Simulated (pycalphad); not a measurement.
Computed with pycalphad from the COST 507 light-alloy database (1999), at 1 atm. The data set is of 1999 and partly superseded. Phase fractions are per mole of atoms.

**Question.** Give the equilibrium state of Cu-12.69Ni (wt.%) at 1430 K.

**Answer.** liquid, fraction 0.853, with 11.8 Ni wt.%; fcc, fraction 0.147, with 18.0 Ni wt.%.
